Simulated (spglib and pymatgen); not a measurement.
Space group Imm2 (No. 44); a = 3.935 Å, b = 4.154 Å, c = 17.461 Å, α = 90.00°, β = 90.00°, γ = 90.00°

| atom | site | symmetry | x | y | z |
|---|---|---|---|---|---|
| Tb | 2b | mm2 | 0.5000 | 0.0000 | 0.1850 |
| Tb | 2b | mm2 | 0.0000 | 0.5000 | 0.3182 |
| Tb | 2a | mm2 | 0.0000 | 0.0000 | 0.9993 |
| Si | 2b | mm2 | 0.5000 | 0.0000 | 0.3623 |
| Si | 2b | mm2 | 0.0000 | 0.5000 | 0.1435 |
| Si | 2a | mm2 | 0.0000 | 0.0000 | 0.5593 |
| Ni | 2a | mm2 | 0.0000 | 0.0000 | 0.4324 |

Question: Do the factor-group analysis of the Γ-point phonons.

Answer: Point group mm2, 7 atoms in the primitive cell, 21 modes. Γ = 7A1 + 7B1 + 7B2. Acoustic: A1 + B1 + B2. IR active: 6A1 + 6B1 + 6B2. Raman active: 6A1 + 6B1 + 6B2. Silent: none. (Labels as in phonopy's character tables, standard setting.)

The structure is the DFT-relaxed one (GGA, GGA+U or r2SCAN) of Materials Project entry mp-1217636. Analysis: spglib and pymatgen, 0.01 Å.
